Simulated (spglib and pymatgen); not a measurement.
# ZrVFe in Amm2

Space group Amm2 (No. 38); a = 8.388 Å, b = 5.132 Å, c = 8.767 Å, α = 90.00°, β = 90.00°, γ = 90.00°

```
atom  site  symmetry       x       y       z
----  ----  --------  ------  ------  ------
Zr      4c       .m.  0.3192  0.0000  0.6667
Zr      4c       .m.  0.1920  0.0000  0.3325
V       4d       m..  0.0000  0.2521  0.0849
V       4c       .m.  0.2589  0.0000  0.9979
Fe      2b       mm2  0.5000  0.5000  0.6713
Fe      4e       m..  0.5000  0.2438  0.4155
Fe      2a       mm2  0.0000  0.0000  0.8335
```

**Question.** Decompose the zone-centre vibrations into irreducible representations and say which are IR or Raman active.

**Answer.** Point group mm2, 12 atoms in the primitive cell, 36 modes. Γ = 12A1 + 5A2 + 10B1 + 9B2. Acoustic: A1 + B1 + B2. IR active: 11A1 + 9B1 + 8B2. Raman active: 11A1 + 5A2 + 9B1 + 8B2. Silent: none. (Labels as in phonopy's character tables, standard setting.)

The structure is the DFT-relaxed one (GGA, GGA+U or r2SCAN) of Materials Project entry mp-1215261. Analysis: spglib and pymatgen, 0.01 Å.
